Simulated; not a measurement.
A self-consistent single point of BaC2 (C2/c, 6 atoms in the cell) with the unnamed code.

Method of the run: PBE0, default PAW files made with PBE (plane waves; the unnamed code).

```yaml
crystal:
  lattice:
    - [3.83047, -2.38863, 0.00000]
    - [3.83047, 2.38863, 0.00000]
    - [-2.88093, 0.00000, 7.82739]
  atoms:
    - { symbol: Ba, position: [0.81021, 0.18979, 0.25000] }
    - { symbol: Ba, position: [0.18979, 0.81021, 0.75000] }
    - { symbol: C, position: [0.58597, 0.89327, 0.44553] }
    - { symbol: C, position: [0.41403, 0.10673, 0.55447] }
    - { symbol: C, position: [0.10673, 0.41403, 0.05447] }
    - { symbol: C, position: [0.89327, 0.58597, 0.94553] }
```

Reference input (self-consistent single point, DFT, HSE06, plane waves, default PAW files made with PBE): basis.ecutwfc = 420 eV; kpoints.mp_grid.grid = 5 5 2; hamiltonian.xc = hse06; hamiltonian.pseudopotentials = {kind: paw} (the program's default PAW files); scf.occupations.method = gaussian; scf.occupations.width = 0.02 eV. This run's input differs from it in these lines:

Input for the unnamed code:
```diff
@@ -17,3 +17,3 @@
 hamiltonian:
-  xc: hse06
+  xc: pbe0
   pseudopotentials: { kind: paw }
```

The program printed (abridged):

```
   [... inner SCF lines left out ...]
SCF 1 stopped early in 3 iterations: F = -12902.515353 eV  dr2 = 1.18e-4
Functional: x = 0.75 pbe(κ = 0.804, μ = 0.2195149727645171) + 0.25 exact, c = pbe(β = 0.06672455060314922)
Exchange kernel: α = 0.2500, full range, Wigner–Seitz truncation, v(0) = 12754.7003 eV·Å³, q-mesh 5×5×2, nearest image of the exchange supercell L = 16.68 Å, …
SCF 2 stopped early in 6 iterations: F = -12910.449289 eV  dr2 = 1.32e-6
hybrid outer 1: dexx = +1.476e-2 eV, tail = 2.68e-5 eV
Exchange kernel: α = 0.2500, full range, Wigner–Seitz truncation, v(0) = 12754.7003 eV·Å³, q-mesh 5×5×2, nearest image of the exchange supercell L = 16.68 Å, …
SCF 3 converged in 5 iterations: F = -12910.449482 eV  dr2 = 5.27e-10
hybrid outer 2: dexx = +1.069e-6 eV, tail = 1.37e-8 eV, Δε = 1.13e-3 eV (about 2.79e-5 eV left of the loop's levels), ΔF = 1.44e-3 eV/Å (tail 3.78e-4)
hybrid SCF converged: 2 outer / 11 inner (+3 warm-up), last move |dexx| = 1.07e-6 eV, tail = 1.37e-8 eV
Stability not checked (fock_operator)
Free energy (F): -12910.449482 eV
Frozen-core exchange: fock
Internal energy: -12910.449482 eV  (E = F + TS)
E sigma→0 (E₀):  -12910.449482 eV
Fermi energy:    5.119913 eV
--- Forces (eV/Å), atoms counted from 1 ---
  atom   1  Ba    -0.00000000    -0.00341874    -0.00000000
  atom   2  Ba     0.00000000     0.00341874     0.00000000
  atom   3  C     -0.13514935     0.72457448     0.67171816
  atom   4  C      0.13514935    -0.72457448    -0.67171816
  atom   5  C      0.13514935     0.72457448    -0.67171816
  atom   6  C     -0.13514935    -0.72457448     0.67171816
--- Stress (GPa, compression-positive) ---
       -0.819274       0.000000       0.275413
        0.000000      -2.383826       0.000000
        0.275413       0.000000      -2.134160
  P = ⅓ Tr σ = -1.7791 GPa (-17.791 kbar)
  The stress holds the Pulay correction. Without it, at fixed plane waves, as pw.x and ABINIT print it: P = -1.8980 GPa
```

The run converged, with 14 iterations in all over 3 SCF loops. Against the reference run the pressure moves little (-1.73 to -1.78 GPa), the largest force goes from 0.962 to 0.997 eV/Å and the gap on the mesh goes from 3.622 to 4.365 eV.

The starting cell comes from a database of computed structures (which also holds hypothetical and non-ambient phases and stackings), without a prior relaxation at this level. The unnamed code's pressure includes its estimate of the finite-basis (Pulay) stress.

Cost on one core of a shared machine: roughly 60 s.
